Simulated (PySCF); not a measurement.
Gas-phase reaction: InH + 2 H2O ⇌ InH3 + 2 OH

Computed with PySCF (xtb for GFN2) and rigid-rotor harmonic-oscillator thermochemistry at 1 bar. † marks an energy on the PBE0/def2-TZVP geometry and frequencies; other levels use their own. MP2 and CCSD(T) freeze the core. Open shells (unrestricted): OH (multiplicity 2); the rest are closed-shell singlets. GFN2 has no spin-polarisation term. Spin-orbit splitting is ignored; it lowers the true energy and changes the entropy of OH. In: scalar-relativistic def2 core potential, no spin-orbit coupling. InH, InH3: computed as isolated molecules; such fragments, hydroxides, amides, oligomers or adducts are transient or little studied in the gas. MP2 isn't extrapolated to the basis-set limit. CCSD(T) isn't extrapolated to the basis-set limit.

| level | ΔH°(298 K), kJ |
|---|---|
| BLYP/def2-TZVP† | 546 |
| CCSD(T)/def2-TZVPP† | [?] |
| GFN2-xTB | 805 |
| M06-2X/def2-TZVP† | 543 |
| MP2/def2-TZVPP† | [?] |
| PBE/def2-SVP | 544 |
| PBE0/def2-TZVP | [?] |
| LDA/def2-TZVP† | [?] |

Task: Some entries are withheld; supply them.

Result: 
- CCSD(T)/def2-TZVPP†, ΔH°(298 K), kJ: 530
- MP2/def2-TZVPP†, ΔH°(298 K), kJ: 586
- PBE0/def2-TZVP, ΔH°(298 K), kJ: 518
- LDA/def2-TZVP†, ΔH°(298 K), kJ: 627
